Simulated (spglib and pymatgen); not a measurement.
**SmV2BiO8: one structure**

```yaml
crystal:
  lattice:
    - [-3.69266, 3.69266, 3.23820]
    - [3.69266, -3.69266, 3.23820]
    - [3.69266, 3.69266, -3.23820]
  atoms:
    - { symbol: Sm, position: [0.25000, 0.75000, 0.50000] }
    - { symbol: V, position: [0.75000, 0.25000, 0.50000] }
    - { symbol: V, position: [0.50000, 0.50000, 0.00000] }
    - { symbol: Bi, position: [0.00000, 0.00000, 0.00000] }
    - { symbol: O, position: [0.92404, 0.60417, 0.68013] }
    - { symbol: O, position: [0.39583, 0.07596, 0.31987] }
    - { symbol: O, position: [0.92404, 0.24391, 0.31987] }
    - { symbol: O, position: [0.75609, 0.07596, 0.68013] }
    - { symbol: O, position: [0.48826, 0.67109, 0.81717] }
    - { symbol: O, position: [0.32891, 0.14608, 0.81717] }
    - { symbol: O, position: [0.85392, 0.67109, 0.18283] }
    - { symbol: O, position: [0.32891, 0.51174, 0.18283] }
```

Problem. Write the same structure as an XYZ file.

Solution. 
```xyz
12
Lattice="-3.6927 3.6927 3.2382 3.6927 -3.6927 3.2382 3.6927 3.6927 -3.2382" Properties=species:S:1:pos:R:3 pbc="T T T"
Sm     3.6927     0.0000     1.6191
V      0.0000     3.6927     1.6191
V      0.0000     0.0000     3.2382
Bi     0.0000     0.0000     0.0000
O      1.3303     3.6927     2.7463
O      0.0000     2.3623     0.4919
O     -1.3303     3.6927     2.7463
O      0.0000     5.0230     0.4919
O      3.6927     2.3424     1.1080
O      2.3424     3.6927    -1.1080
O      0.0000     1.3503     4.3463
O      1.3503     0.0000     2.1302
```

Structure: Materials Project mp-1218963, relaxed with DFT. Analysis: spglib and pymatgen, 0.01 Å.
